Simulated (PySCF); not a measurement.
Gas-phase reaction: 4 O₂ + C₄H₈ (cyclic) ⇌ 4 HCOOH

Energies from PySCF, thermal terms from the rigid-rotor harmonic-oscillator model, ideal gas at 1 bar. The comparison is the NASA 1993 polynomial table, which mixes measured and estimated data. † marks an energy on the PBE0/def2-TZVP geometry and frequencies. MP2 freezes the core. Open shells (unrestricted): O₂ (multiplicity 3); the rest are closed-shell singlets. MP2 isn't extrapolated to the basis-set limit; its ΔH°(298 K) is -1500.5 kJ in def2-SVP and -1577.5 kJ in def2-TZVPP. The harmonic model lacks anharmonicity and excited electronic states, which grow with temperature; levels with a mode under 35 cm⁻¹ are left out. Internal rotation in HCOOH is treated as a harmonic vibration of one conformer, which makes the entropy rough. The table's entry may be an old estimate for C₄H₈ (cyclic) (not checked at source).

| level | ΔH°(298 K), kJ | minus table | ΔG°(1800 K), kJ |
|---|---|---|---|
| table | -1542.7 | - | -1395.4 |
| BLYP/def2-TZVP† | -1439.9 | 102.8 | -1268.7 |
| MP2/def2-TZVPP† | -1577.5 | -34.8 | -1406.2 |
| PBE0/def2-QZVP† | -1438.4 | 104.3 | -1267.2 |
| r2SCAN/def2-TZVP† | -1410.1 | 132.6 | -1238.9 |
| LDA/def2-TZVP† | -1581.2 | -38.5 | -1410.0 |
